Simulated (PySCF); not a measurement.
Gas-phase reaction: 3 CH3OCH3 + C3H6 (propylene) ⇌ 3 HCHO (formaldehyde) + 3 C2H6

Computed with PySCF and rigid-rotor harmonic-oscillator thermochemistry at 1 bar. The comparison is the NASA 1993 polynomial table, which mixes measured and estimated data. † marks an energy on the PBE0/def2-TZVP geometry and frequencies. All species are closed-shell singlets.

LDA/def2-TZVP† gives ΔH°(298 K) = 64.1 kJ.

Q: What does HF/def2-TZVP† give, and where does the table lie?

A: HF/def2-TZVP†: -85.0 kJ. Table: -44.7 kJ.
